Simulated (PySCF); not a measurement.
Gas-phase reaction: 2 SiH2 + C4H8 (isobutene) + 4 CH2Cl2 → 2 ethylsilane + 4 CHCl2

Computed with PySCF (xtb for GFN2) and rigid-rotor harmonic-oscillator thermochemistry at 1 bar. † marks an energy on the PBE0/def2-TZVP geometry and frequencies; other levels use their own. CCSD(T) freezes the core. 6-31G* has spherical d functions here. Open shells (unrestricted): CHCl2 (multiplicity 2); the rest are closed-shell singlets. GFN2 has no spin-polarisation term. B3LYP is the form with VWN-RPA correlation. CHCl2: computed as isolated molecules; such fragments, hydroxides, amides, oligomers or adducts are transient or little studied in the gas. CCSD(T) isn't extrapolated to the basis-set limit.

CCSD(T)/def2-SVP† gives ΔH°(298 K) = 141 kJ.

Problem. What do GFN2-xTB, M06-2X/def2-TZVP†, B3LYP/6-31G* give?

Solution. GFN2-xTB: 221 kJ; M06-2X/def2-TZVP†: 144 kJ; B3LYP/6-31G*: 142 kJ. For scale, ΔH°(298 K) is 141 kJ at this level, 137 kJ at ωB97M-V/def2-TZVP†, and runs from -7 to 221 kJ over the 19 levels computed.
